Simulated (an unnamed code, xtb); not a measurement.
Diatomic CuGe, multiplicity 2 (lowest of 2S+1 = 2, 4 at PBE0/def2-TZVPP; our sources give no spin for the ground state, which may be another). No spin–orbit coupling. Cu is treated without relativity. Ge is treated without relativity.

Constants: fifth-degree fit in 1/R to seven points, most abundant isotopes. In def2 and cc sets the state is the lowest found near the PBE0 minimum, followed along R.

Programs: unnamed code (Gaussian orbitals); xtb for the GFN methods. Each number belongs to the level named beside it. The GFN methods have no spin term and hold the electronic entropy of 300 K.

| level | r_e (Å) | ω_e (cm⁻¹) | B_e (cm⁻¹) | ω_e x_e (cm⁻¹) | dipole (D) |
|---|---|---|---|---|---|
| GFN1-xTB | 2.251 | 316 | 0.0979 | 1.6 | - |
| GFN2-xTB | 2.337 | 209 | 0.0908 | 0.55 | - |
| SVWN5/def2-TZVPP | 2.224 | 279 | 0.100 | 0.93 | 0.51 |
| PBE/def2-TZVPP | 2.290 | 255 | 0.0946 | 0.87 | 0.61 |
| r2SCAN/def2-TZVPP | 2.260 | 267 | 0.0971 | 0.86 | 1.11 |
| B97M-V/def2-TZVPP | 2.302 | 247 | 0.0936 | 0.83 | 0.66 |
| B3LYP/def2-TZVPP | 2.323 | 238 | 0.0919 | 0.81 | 0.80 |
| PBE0/def2-TZVPP | 2.313 | 243 | 0.0927 | 0.81 | 1.28 |
| BHLYP/def2-TZVPP | 2.365 | 224 | 0.0887 | 0.67 | 1.61 |
| CAM-B3LYP/def2-TZVPP | 2.307 | 245 | 0.0932 | 0.77 | 1.29 |
| wB97X-V/def2-TZVPP | 2.311 | 248 | 0.0928 | 0.71 | 1.94 |
| wB97M-V/def2-TZVPP | 2.312 | 246 | 0.0928 | 0.73 | 1.62 |
| B2PLYP/def2-TZVPP | 2.292 | 251 | 0.0944 | 0.85 | - |

Correlated levels freeze the inner cores; with def2 sets outer-core shells near the valence are correlated too.

The unnamed code is a quantum-chemistry and plane-wave program.
